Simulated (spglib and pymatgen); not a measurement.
In₄GeSb₂Te: one structure

Space group I-42m (No. 121); a = b = 6.563 Å, c = 13.114 Å, α = β = γ = 90.00°

| atom | site | symmetry | x | y | z |
|---|---|---|---|---|---|
| In | 8i | ..m | 0.2711 | 0.2711 | 0.1226 |
| Ge | 2b | -42m | 0.0000 | 0.0000 | 0.5000 |
| Sb | 4d | -4.. | 0.0000 | 0.5000 | 0.2500 |
| Te | 2a | -42m | 0.0000 | 0.0000 | 0.0000 |

Task: Compute the powder pattern for Cu Kα radiation (λ = 1.54184 Å).

Result: Simulated powder pattern, Cu Kα, λ = 1.54184 Å (kinematic, ideal powder, no thermal factors, no anomalous dispersion; the 30 strongest lines at most, above 1 %, up to 2θ = 90°):

| 2θ (°) | I/Imax (%) | hkl |
|---|---|---|
| 23.48 | 100 | (112) |
| 24.47 | 1.8 | (103) |
| 31.23 | 3.7 | (211) |
| 36.89 | 1.2 | (213) |
| 38.81 | 25 | (220) |
| 38.83 | 52 | (204) |
| 41.86 | 1.7 | (301) |
| 45.86 | 31 | (312) |
| 45.89 | 16 | (116) |
| 54.61 | 1.6 | (323) |
| 56.05 | 7.9 | (400) |
| 56.10 | 4.5 | (008) |
| 58.40 | 1.0 | (411) |
| 61.60 | 5.8 | (332) |
| 61.62 | 12 | (316) |
| 62.05 | 1.2 | (413) |
| 62.06 | 1.2 | (325) |
| 70.27 | 15 | (424) |
| 70.31 | 8.4 | (228) |
| 72.34 | 1.2 | (431)+(501) |
| 75.23 | 6.0 | (512) |
| 75.25 | 3.1 | (336) |
| 75.30 | 3.6 | (1 1 10) |
| 75.64 | 1.0 | (503)+(433) |
| 78.88 | 1.0 | (521) |
| 83.28 | 2.2 | (440) |
| 83.33 | 4.9 | (408) |
| 88.04 | 3.8 | (532) |
| 88.06 | 4.0 | (516) |
| 88.11 | 4.6 | (3 1 10) |

Structure: Materials Project mp-1223874, relaxed with DFT. Analysis: spglib and pymatgen, 0.01 Å.
